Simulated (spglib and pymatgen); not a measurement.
# Cs3Bi2: a form to analyse

Given:

```xyz
10
Lattice="5.0611 -5.2619 0.0000 5.0611 5.2619 0.0000 -2.6086 0.0000 9.9920" Properties=species:S:1:pos:R:3 pbc="T T T"
Cs     3.1047    -3.5956     7.4940
Cs     4.4090     3.5956     2.4980
Cs     2.8914    -0.5116     0.1686
Cs     4.6222     0.5116     9.8234
Cs     5.9265    -0.5116     4.8274
Cs     1.5872     0.5116     5.1646
Bi     4.3082     3.0018     6.6272
Bi     3.2055    -3.0018     3.3648
Bi     1.9012     3.0018     8.3608
Bi     5.6125    -3.0018     1.6312
```

Problem. Find the space group, the conventional cell and the occupied Wyckoff positions.

Solution. Monoclinic, point group 2/m, Pearson symbol mS20; the primitive cell holds 10 atoms. Sites, in one of the equivalent choices of origin:

Space group C2/c (No. 15); a = 10.122 Å, b = 10.524 Å, c = 10.327 Å, α = 90.00°, β = 104.63°, γ = 90.00°

```csv
atom,site,symmetry,x,y,z
Cs,4e,2,0.0000,0.1583,0.7500
Cs,8f,1,0.2900,0.0486,0.5169
Bi,8f,1,0.0965,0.2148,0.1633
```

Structure: Materials Project mp-574498, relaxed with DFT. (spglib and pymatgen; tolerance 0.01 Å.)
